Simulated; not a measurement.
Defect migration in Na3ScF6 (P2_1/c): Na vacancy, charge state -1. These are PBE, PAW (plane waves to 420 eV) values and carry that method's errors.

Settings: 80 host sites, the relaxed PBE lattice, the Γ point alone, smearing 0.01 eV, spin-restricted, no image-charge correction. Energies are static. The charge state is imposed; whether it is stable for some Fermi level was not computed. Forms of the defect that were not tried may lie lower.

Image 2 of the converged band (one Na atom jumps into the vacancy from a nearby Na site), 0.29 eV above the start, with the true forces in eV/Å:

```xyz
79
Lattice="11.326 0.000 -0.035 0.000 11.759 0.000 -5.522 0.000 8.273" Properties=species:S:1:pos:R:3:forces:R:3 pbc="T T T"
Na     0.071     8.557     2.210    0.0007    0.0040   -0.0040
Na     5.859     2.622     2.088    0.0108   -0.0039    0.0214
Na     5.790     8.520     2.169   -0.0021    0.0000    0.0037
Na    -0.183     3.253     6.314    0.0290   -0.0066   -0.0102
Na    -0.050     9.186     6.111    0.0012    0.0024   -0.0018
Na     5.694     3.278     6.112   -0.0186   -0.0015   -0.0175
Na     5.739     9.109     6.153   -0.0081    0.0037    0.0170
Na     2.725     5.553     1.932   -0.0212    0.0004    0.0345
Na     2.894    11.446     2.249   -0.0163    0.0129    0.0053
Na     8.444     5.590     1.867   -0.0002    0.0001   -0.0018
Na     8.408    11.435     1.997   -0.0130    0.0015    0.0069
Na    -2.610     0.381     6.395   -0.0060   -0.0266   -0.0317
Na    -2.713     6.104     6.423    0.0016    0.0074    0.0012
Na     3.052     0.390     6.176    0.0009    0.0059   -0.0104
Na     2.950     6.198     6.341   -0.0016   -0.0116   -0.0031
Na     2.406     2.707     0.653    0.2707    0.0596   -0.3298
Na     2.804     8.835    -0.029   -0.0020    0.0003    0.0031
Na     8.602     2.901     0.062    0.0009   -0.0023    0.0015
Na     8.487     8.846    -0.068   -0.0011   -0.0004   -0.0020
Na     0.067     0.151     4.040    0.0012    0.0032   -0.0076
Na     0.015     5.848     4.080   -0.0074    0.0043    0.0070
Na     5.771     0.053     4.171   -0.0089   -0.0072    0.0040
Na     5.707     5.886     4.111   -0.0065   -0.0018    0.0056
Sc    -2.793     2.944     4.171   -0.0180   -0.0056    0.0173
Sc    -2.753     8.818     4.114   -0.0030   -0.0037   -0.0027
Sc     2.872     3.024     4.202   -0.0080   -0.0018   -0.0064
Sc     2.892     8.840     4.071   -0.0049    0.0039    0.0067
Sc    -0.021    -0.100    -0.005    0.0004    0.0224    0.0017
Sc    -0.045     5.918    -0.018   -0.0074   -0.0101    0.0083
Sc     5.702    -0.030    -0.021   -0.0114    0.0167   -0.0043
Sc     5.624     5.873    -0.017   -0.0239   -0.0131    0.0019
F     -1.833     4.620     4.854    0.0051    0.0015    0.0112
F     -1.795    10.495     4.756   -0.0059   -0.0033   -0.0015
F      3.909     4.634     4.924    0.0002   -0.0169   -0.0127
F      3.823    10.573     4.605    0.0002   -0.0033    0.0006
F      1.998     1.343     3.490   -0.0027   -0.0381    0.0483
F      1.898     7.217     3.391   -0.0039    0.0081    0.0015
F      7.568     1.280     3.416    0.0030    0.0018    0.0222
F      7.587     7.156     3.397   -0.0013   -0.0039    0.0013
F     -0.879     1.605     7.730   -0.0304    0.0097    0.0234
F     -0.887     7.508     7.555   -0.0112   -0.0095    0.0032
F      4.907     1.629     7.618   -0.0122   -0.0038   -0.0075
F      4.723     7.530     7.490    0.0056   -0.0084    0.0076
F      0.959     4.307     0.562    0.0121   -0.0027    0.0173
F      0.749     9.807     0.410    0.0058    0.0069    0.0024
F      6.642     4.232     0.623   -0.0029   -0.0037    0.0097
F      6.670    10.068     0.658   -0.0027   -0.0005   -0.0017
F      1.429     4.231     3.592   -0.0003    0.0201    0.0316
F      1.281     9.982     3.579   -0.0054   -0.0036    0.0054
F      6.784     3.938     3.790    0.0010   -0.0039    0.0226
F      6.894     9.880     3.691    0.0032    0.0048   -0.0087
F     -1.196     1.854     4.750   -0.0035   -0.0079    0.0147
F     -1.008     7.848     4.452   -0.0065    0.0009    0.0024
F      4.483     1.861     4.713    0.0058    0.0044   -0.0173
F      4.604     7.855     4.485    0.0048    0.0021    0.0007
F      1.825     0.625     0.426   -0.0050    0.0086   -0.0019
F      1.684     6.922     0.336   -0.0061   -0.0009    0.0057
F      7.367     1.039     0.406   -0.0122    0.0059    0.0106
F      7.313     6.944     0.336   -0.0069    0.0014    0.0044
F     -1.545     4.761     7.919   -0.0082   -0.0192    0.0115
F     -1.397    10.582     7.714   -0.0040    0.0013    0.0018
F      4.064     4.864     7.884    0.0030   -0.0015    0.0046
F      4.084    10.707     7.644    0.0025   -0.0039   -0.0010
F      0.735     5.472     6.361   -0.0102   -0.0013    0.0106
F      0.865    11.386     6.360   -0.0098    0.0144    0.0086
F      6.395     5.544     6.318    0.0060   -0.0075    0.0065
F      6.485    11.332     6.318    0.0050    0.0040    0.0054
F     -0.698     0.118     1.862   -0.0163   -0.0084    0.0027
F     -0.699     6.385     1.853    0.0015   -0.0019    0.0048
F      5.059     0.349     1.892   -0.0092   -0.0004    0.0060
F      4.982     6.317     1.867   -0.0088   -0.0001    0.0036
F     -3.518     2.506     6.041    0.0185    0.0169    0.0264
F     -3.388     8.355     5.985   -0.0078    0.0031    0.0052
F      2.106     2.613     6.045    0.0060    0.0026    0.0014
F      2.189     8.446     5.937   -0.0015   -0.0006    0.0017
F      3.713     3.364     2.357   -0.0043   -0.0096   -0.0137
F      3.570     9.208     2.169   -0.0010    0.0021   -0.0031
F      9.037     3.420     2.264   -0.0133   -0.0006    0.0095
F      9.172     9.212     2.173   -0.0032   -0.0077   -0.0014
```
